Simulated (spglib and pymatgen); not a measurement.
```cif
data_Ag6Sb2
_chemical_formula_sum 'Ag6 Sb2'
_space_group_name_H-M_alt 'Pmmn :1'
_space_group_IT_number 59
_space_group_name_Hall 'P 2 2ab -1ab'
_cell_length_a 4.86574
_cell_length_b 6.02640
_cell_length_c 5.31599
_cell_angle_alpha 90.000
_cell_angle_beta 90.000
_cell_angle_gamma 90.000
loop_
_space_group_symop_operation_xyz
  'x, y, z'
  '-x, -y, z'
  'x+1/2, -y+1/2, -z'
  '-x+1/2, y+1/2, -z'
  '-x+1/2, -y+1/2, -z'
  'x+1/2, y+1/2, -z'
  '-x, y, z'
  'x, -y, z'
loop_
_atom_site_label
_atom_site_type_symbol
_atom_site_symmetry_multiplicity
_atom_site_Wyckoff_symbol
_atom_site_fract_x
_atom_site_fract_y
_atom_site_fract_z
_atom_site_occupancy
Ag1 Ag 2 b 0.50000 0.00000 0.32632 1
Ag2 Ag 4 e 0.00000 0.25200 0.15381 1
Sb1 Sb 2 a 0.00000 0.00000 0.67018 1
```

Question: List the strongest reflections for Co Kα radiation (λ = 1.79026 Å).

Answer: Simulated powder pattern, Co Kα, λ = 1.79026 Å (kinematic, ideal powder, no thermal factors, no anomalous dispersion; the 30 strongest lines at most, above 1 %, up to 2θ = 90°):

```json
[
 {"2θ (°)": "39.36", "I/Imax (%)": "11", "hkl": "(002)"},
 {"2θ (°)": "39.93", "I/Imax (%)": "27", "hkl": "(021)"},
 {"2θ (°)": "43.18", "I/Imax (%)": "40", "hkl": "(200)"},
 {"2θ (°)": "45.13", "I/Imax (%)": "55", "hkl": "(102)"},
 {"2θ (°)": "45.64", "I/Imax (%)": "100", "hkl": "(121)"},
 {"2θ (°)": "59.84", "I/Imax (%)": "6.4", "hkl": "(202)"},
 {"2θ (°)": "60.26", "I/Imax (%)": "16", "hkl": "(221)"},
 {"2θ (°)": "71.75", "I/Imax (%)": "17", "hkl": "(023)"},
 {"2θ (°)": "72.90", "I/Imax (%)": "8.5", "hkl": "(040)"},
 {"2θ (°)": "80.56", "I/Imax (%)": "10", "hkl": "(302)"},
 {"2θ (°)": "80.93", "I/Imax (%)": "19", "hkl": "(321)"},
 {"2θ (°)": "84.68", "I/Imax (%)": "1.8", "hkl": "(004)"},
 {"2θ (°)": "86.15", "I/Imax (%)": "2.4", "hkl": "(042)"},
 {"2θ (°)": "87.57", "I/Imax (%)": "21", "hkl": "(223)"},
 {"2θ (°)": "88.57", "I/Imax (%)": "6.8", "hkl": "(104)"},
 {"2θ (°)": "88.67", "I/Imax (%)": "11", "hkl": "(240)"}
]
```

The structure is the DFT-relaxed one (GGA, GGA+U or r2SCAN) of Materials Project entry mp-16240. By spglib and pymatgen, symprec 0.01 Å.
